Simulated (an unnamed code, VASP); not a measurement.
# NaI: VASP beside the unnamed code, part 2 of 2

Aim: how closely do two programs agree when they are given the same cell, functional and k mesh? The cell is taken from a series of VASP runs on this material, whose earlier steps may have relaxed, scaled or displaced it; both programs get it as it stands.

VASP 6.6.1 and the unnamed code.

So far. Step 4 (Comparison): The walks stopped with -0.03 GPa left in the unnamed code and 0.02 GPa in VASP; each walk ends within a tolerance, so the volume difference is uncertain by about these residues over the bulk modulus, most in soft cells.

### Step 5. The unnamed code: relaxation of cell and atoms, r2SCAN

Level of this step: the unnamed code beside VASP: Kohn-Sham DFT, plane waves, r2SCAN (unnamed code).

The relaxed volume is the usual yardstick between codes: its relative difference is about their pressure difference at one cell divided by the bulk modulus. The cell compared in this pair holds 67.08 Å³, against 69.83 Å³ for the pair before.

The cell is taken from a series of VASP runs on this material, whose earlier steps may have relaxed, scaled or displaced it; both programs get it as it stands.

Contents of input.yaml:

```yaml
crystal:
  lattice:
    - [0.0, 3.2249222165, 3.2249222165]
    - [3.2249222165, 0.0, 3.2249222165]
    - [3.2249222165, 3.2249222165, 0.0]
  atoms:
    - { symbol: I, position: [0.5, 0.5, 0.5] }
    - { symbol: Na, position: [0.0, 0.0, 0.0] }
hamiltonian:
  xc: r2scan
  pseudopotentials: { kind: paw }
kpoints:
  mp_grid: { grid: [6, 6, 6] }
scf:
  occupations: { method: gaussian, width: 0.03 }
relax:
  f_tol: 0.01
  max_steps: 60
  cell: { stress_tol: 0.05 }
output:
  forces: true
  stress: true
```

The run is started by

```bash
> dft run input.yaml --threads 4 --pin off --max-ram 9216MiB --backend cpu --events-out ev --progress --plain --runs-dir out
```

Numbers of over 12 decimals in the logs are rounded to 6 here.

Log:

```text
[...]
Crystal: 2 atoms, lattice volume = 67.079 Å³
Basis set: ecut = 500 eV, 1687 PW (Γ), exchange–correlation on 144×144×144 points (64 copies of the dense FFT grid, shifted against one another)
Bands: 17, of which v1, the nominal top of the filled ones, is band 13 counted from 1 (12 counted from 0)
Symmetry: 48 space group operations
[...]
k-points: 16 of 216
[...]
-0.000000       0.042918      -0.000000
       -0.000000      -0.000000       0.042918
  P = ⅓ Tr σ = 0.0429 GPa (0.429 kbar)
--- Relaxed structure (2 steps of the walk, 2 accepted, 1 SCFs on fresh bases) ---
[...]
cell:  # Å, volume = 67.2589 Å³
    - [0, 3.227801, 3.227801]
    - [3.227801, 0, 3.227801]
    - [3.227801, 3.227801, 0]
  atoms:
    - { symbol: I, position: [0.500000, 0.500000, 0.500000] }
    - { symbol: Na, position: [0, 0, 0] }
[key lines of the parts left out:]
SCF converged after 6 iterations
Free energy (F): -9019.604914 eV
Fermi energy:    5.005023 eV
```

Run time: 2.5 s. Hardware: 4 threads of Arm Neoverse V2, shared host; peak memory 0.53 GiB.

### Step 6. VASP: relaxation of cell and atoms, r2SCAN

The same cell, functional, mesh and smearing now go to VASP, with its own data sets and cutoff.

Contents of INCAR:

```
SYSTEM = NaI
PREC = Accurate
ENCUT = 450
EDIFF = 1E-06
NELM = 100
ISMEAR = 0
SIGMA = 0.03
LREAL = .FALSE.
ALGO = Normal
METAGGA = R2SCAN
LASPH = .TRUE.
NBANDS = 13
LORBIT = 11
LWAVE = .FALSE.
LCHARG = .FALSE.
KPAR = 4
IBRION = 2
NSW = 50
ISIF = 3
EDIFFG = -0.006
```

Contents of POSCAR:

```
NaI
1.0
    0.0000000000      3.2249222165      3.2249222165
    3.2249222165      0.0000000000      3.2249222165
    3.2249222165      3.2249222165      0.0000000000
I Na
1 1
Direct
    0.5000000000      0.5000000000      0.5000000000
    0.0000000000      0.0000000000      0.0000000000
```

Contents of KPOINTS:

```
Automatic mesh
0
Gamma
6 6 6
0 0 0
```

PAW data sets: I and Na_pv (PBE family, release 64).

The run is started by

```bash
> mpirun -np 4 vasp_std
```

Log:

```text
[banner, memory and clock lines left out]
running    4 mpi-ranks, on    1 nodes
[...]
|                                                                             |
|               ----> ADVICE to this user running VASP <----                  |
|                                                                             |
|     You enforced a specific xc type in the INCAR file but a different       |
|     [... a line on the potential file left out ...]
|     I HOPE YOU KNOW WHAT YOU ARE DOING!                                     |
|                                                                             |

 LDA part: xc-table for (None), standard interpolation
 POSCAR, INCAR and KPOINTS ok, starting setup
[...]
entering main loop
       N       E                     dE             d eps       ncg     rms          rms(c)
DAV:   1     0.543983049034E+02    0.54398E+02   -0.64033E+03   421   0.887E+02
DAV:   2    -0.257907701028E+02   -0.80189E+02   -0.75283E+02   421   0.236E+02
DAV:   3    -0.324173355972E+02   -0.66266E+01   -0.65823E+01   546   0.662E+01
DAV:   4    -0.325745910185E+02   -0.15726E+00   -0.15720E+00   507   0.104E+01
[...]
DAV:  12    -0.310872988217E+02    0.17442E-05   -0.12301E-06   526   0.138E-02    0.350E-03
DAV:  13    -0.310873019190E+02   -0.30974E-05   -0.27731E-07   293   0.649E-03    0.242E-03
DAV:  14    -0.310873019424E+02   -0.23374E-07   -0.45036E-08   253   0.275E-03
   1 F= -.31087302E+02 E0= -.31087302E+02  d E =-.310873E+02
[... from here on, the cycles between the ionic steps are left out ...]
   2 F= -.31087355E+02 E0= -.31087355E+02  d E =-.533154E-04
   3 F= -.31087352E+02 E0= -.31087352E+02  d E =-.498132E-04
   4 F= -.31087354E+02 E0= -.31087354E+02  d E =-.518688E-04
   5 F= -.31087356E+02 E0= -.31087356E+02  d E =-.538165E-04
   6 F= -.31087357E+02 E0= -.31087357E+02  d E =-.549751E-04
   7 F= -.31087365E+02 E0= -.31087365E+02  d E =-.851021E-05
 trial-energy change:   -0.000009  1 .order   -0.000003   -0.000007    0.000002
 step:   0.9590(harm=  0.8122)  dis= 0.00000  next Energy=   -31.087365 (dE=-0.854E-05)
 reached required accuracy - stopping structural energy minimisation
```

Hardware: 4 MPI ranks of Intel Xeon Platinum 8259CL at 2.50GHz (Skylake/Cascade Lake), shared host.

OUTCAR, selected parts (step 6):

```text
  Total        0.0031082      0.0031082      0.0031082      0.0000000     -0.0000000      0.0000000
  in kB        0.0744189      0.0744189      0.0744189      0.0000000     -0.0000000      0.0000000
  external PRESSURE =       0.0744189 kB  Pullay stress =       0.0000000 kB

 POSITION                                       TOTAL-FORCE (eV/Angst)
 -----------------------------------------------------------------------------------
      3.22230      3.22230      3.22230        -0.000000     -0.000000      0.000000
      3.22230      6.44461      3.22230         0.000000      0.000000     -0.000000
 -----------------------------------------------------------------------------------
    total drift:                               -0.000000     -0.000000      0.000000

  FREE ENERGIE OF THE ION-ELECTRON SYSTEM (eV)
  ---------------------------------------------------
  free  energy   TOTEN  =       -31.0873654277 eV

  energy  without entropy=      -31.0873654277  energy(sigma->0) =      -31.08736543

[... 2 parts as in an earlier step ...]

[... 2 further parts left out ...]
[key lines of the parts left out:]
E-fermi :   0.7938
```

### Step 7. Side by side

What differs besides the data sets and the points named for the pairs above, as far as they apply: VASP keeps PBE cores, the unnamed code makes them for the functional; the cutoff is 500 eV in the unnamed code and 450 eV in VASP. Total energies have different zeros and are not compared.

The two programs side by side:

```
                                         quantity  unnamed  VASP  difference
                                      volume (Å³)   67.26  66.92     +0.51 %
edge a after relaxation, in the typed setting (Å)   4.565  4.557     +0.17 %
```

The walks stopped with 0.04 GPa left in the unnamed code and 0.01 GPa in VASP; each walk ends within a tolerance, so the volume difference is uncertain by about these residues over the bulk modulus, most in soft cells.

### Step 8. Results

```json
{
  "difference in volume (relaxation of cell and atoms, PBE)": "0.34 %",
  "difference in volume (relaxation of cell and atoms, r2SCAN)": "0.51 %"
}
```

**Reading.** The difference in volume is 0.51 % (relaxation of cell and atoms, r2SCAN), within the 1.2 % picked in this series as the mark of a large difference, as far as the stopping tolerances let one tell. How closely two codes agree says nothing of how well the functional describes the real material.

[Lines on the potential files, build, host, timing and source positions are cut from VASP's logs without a mark.]

[Logs are printed without paths, hosts, clocks, repeated set-up lines and the standing remarks that a program may print on its own settings, such as how far it seeks lower states.]

[Hosts, paths, dates, database ids (printed as entryN), source tags and the programs' standing remarks are cut or masked in the printed files.]
